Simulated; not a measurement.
A set of related cells and their work function (top / bottom face where they differ).

Cell A: a slab of composition Ti10HN10, 21 atoms, square cell of 4.24 Å (18.0 Å²), symmetry P4mm within 0.02 Å, 10.1 Å thick under 15 Å of vacuum, in-plane vectors held at the given values, so it may be strained; planes from bottom to top: Ti2N2 × 5 | H; a model cell; partly filled levels (a metallic host or states in the gap) with PBE; spin state with PBE: no moments, k-point mesh 7×7×1.
```
CELL_PARAMETERS angstrom
      4.24000     0.00000     0.00000
      0.00000     4.24000     0.00000
      0.00000     0.00000    25.50000
ATOMIC_POSITIONS crystal
  N  0.00000 0.50000 0.30964
  Ti 0.00000 0.00000 0.31623
  Ti 0.50000 0.50000 0.31623
  N  0.50000 0.00000 0.30917
  Ti 0.00000 0.50000 0.39504
  N  0.00000 0.00000 0.39505
  Ti 0.50000 0.00000 0.39442
  N  0.50000 0.50000 0.39505
  N  0.00000 0.50000 0.47871
  Ti 0.00000 0.00000 0.47884
  Ti 0.50000 0.50000 0.47884
  N  0.50000 0.00000 0.47839
  Ti 0.00000 0.50000 0.55867
  N  0.00000 0.00000 0.56148
  Ti 0.50000 0.00000 0.56219
  N  0.50000 0.50000 0.56148
  N  0.00000 0.50000 0.66281
  Ti 0.00000 0.00000 0.64085
  Ti 0.50000 0.50000 0.64085
  N  0.50000 0.00000 0.64867
  H  0.00000 0.50000 0.70366
```

Cell B: a slab of composition Ti5HN5, 11 atoms, square cell of 3.00 Å (9.0 Å²), symmetry P4mm within 0.02 Å, 10.0 Å thick under 16 Å of vacuum, in-plane vectors held at the given values, so it may be strained; planes from bottom to top: TiN × 4 | Ti | N | H; a model cell; partly filled levels (a metallic host or states in the gap) with PBE; spin state with PBE: run without spin, k-point mesh 10×10×1.
```xyz
11
Lattice="2.9981 0.0000 0.0000 0.0000 2.9981 0.0000 0.0000 0.0000 25.5000" Properties=species:S:1:pos:R:3 pbc="T T T"
Ti     0.0000     0.0000     8.0442
N      1.4991     1.4991     7.8637
N      0.0000     0.0000    10.0616
Ti     1.4991     1.4991    10.0340
Ti     0.0000     0.0000    12.1936
N      1.4991     1.4991    12.1896
N      0.0000     0.0000    14.2910
Ti     1.4991     1.4991    14.2660
Ti     0.0000     0.0000    16.3055
N      1.4991     1.4991    16.8023
H      1.4991     1.4991    17.8486
```

Computed with an electronic-structure code (plane waves, PAW), the program's default PAW set, cutoff 420 eV, 500 eV for r2SCAN. The structures are at rest with PBE, within the held lattices; other levels are single points on them. Neutral cells; Fermi-Dirac smearing of at most 0.05 eV in the solids, energies taken to zero width. The lattices are those relaxed with PBE or held as stated, so at other levels the solids can be strained, which adds to the spread. Larger cells are relaxed from a start prepared with the learned potential CHGNet till forces fall under 0.03 eV/Å, which some starts already meet. No structure search was made; lower ones may exist. Values are for these cell sizes. A dispersion term ran beside these levels; it doesn't touch the electrons. Vacuum level less Fermi level; the slabs are metallic.

**Question.** Predict the work function (top / bottom face where they differ) (eV) of each cell with PBE.

**Answer.** 
| system | PBE |
|---|---|
| A | 2.07 / 2.88 |
| B | 2.07 / 2.90 |

With PBE the top face's value differs by no more than 0 eV between the cells.

**Question.** And at the other levels?

**Answer.** 
```
system       r2SCAN
------  -----------
A       1.94 / 2.79
B       2.01 / 2.82
```

With r2SCAN the top face's value of B exceeds that of A by 0.07 eV.

The program is a first-principles code.
